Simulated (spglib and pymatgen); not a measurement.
**SrMgF4: one structure**

Data:

```
CELL_PARAMETERS angstrom
      1.99678    -7.30269     0.00000
      1.99678     7.30269     0.00000
      0.00000     0.00000     5.68747
ATOMIC_POSITIONS crystal
  Sr 0.34254 0.65746 0.04460
  Sr 0.65746 0.34254 0.54460
  Mg 0.91551 0.08449 0.59536
  Mg 0.08449 0.91551 0.09536
  F  0.83827 0.16173 0.31016
  F  0.16173 0.83827 0.81016
  F  0.03426 0.96574 0.43052
  F  0.96574 0.03426 0.93052
  F  0.79802 0.20198 0.78907
  F  0.20198 0.79802 0.28907
  F  0.41612 0.58388 0.61328
  F  0.58388 0.41612 0.11328
```

Question: Determine the space group and list the independent atoms.

Answer: Orthorhombic, point group mm2, Pearson symbol oS24; the primitive cell holds 12 atoms. Sites, in one of the equivalent choices of origin:

Space group Cmc2₁ (No. 36); a = 3.994 Å, b = 14.605 Å, c = 5.687 Å, α = β = γ = 90.00°

```
atom  site  symmetry       x       y       z
----  ----  --------  ------  ------  ------
Sr      4a       m..  0.0000  0.6575  0.0446
Mg      4a       m..  0.0000  0.0845  0.5954
F       4a       m..  0.0000  0.1617  0.3102
F       4a       m..  0.0000  0.0343  0.9305
F       4a       m..  0.0000  0.2020  0.7891
F       4a       m..  0.0000  0.4161  0.1133
```

Structure: Materials Project mp-1095258, relaxed with DFT. By spglib and pymatgen, symprec 0.01 Å.
